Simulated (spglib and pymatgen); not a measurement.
Space group P-6m2 (No. 187); a = 2.757 Å, b = 2.757 Å, c = 4.382 Å, α = 90.00°, β = 90.00°, γ = 120.00°

```json
[
 {"atom": "Re", "site": "1f", "symmetry": "-6m2", "x": "0.6667", "y": "0.3333", "z": "0.5000"},
 {"atom": "Os", "site": "1a", "symmetry": "-6m2", "x": "0.0000", "y": "0.0000", "z": "0.0000"}
]
```

Question: List the strongest reflections for Cu Kα radiation (λ = 1.54184 Å).

Answer: Simulated powder pattern, Cu Kα, λ = 1.54184 Å (kinematic, ideal powder, no thermal factors, no anomalous dispersion; the 30 strongest lines at most, above 1 %, up to 2θ = 90°):

```csv
2θ (°),I/Imax (%),hkl
37.67,24,(1 0 -1 0)
41.20,25,(0002)
43.14,100,(1 0 -1 1)
57.04,15,(1 0 -1 2)
68.00,18,(1 1 -2 0)
76.44,20,(1 0 -1 3)
80.43,2.9,(2 0 -2 0)
82.70,22,(1 1 -2 2)
84.01,16,(2 0 -2 1)
89.44,3.1,(0004)
```

Coordinates from mp-1219509 of the Materials Project (computed, not measured). (spglib and pymatgen; tolerance 0.01 Å.)
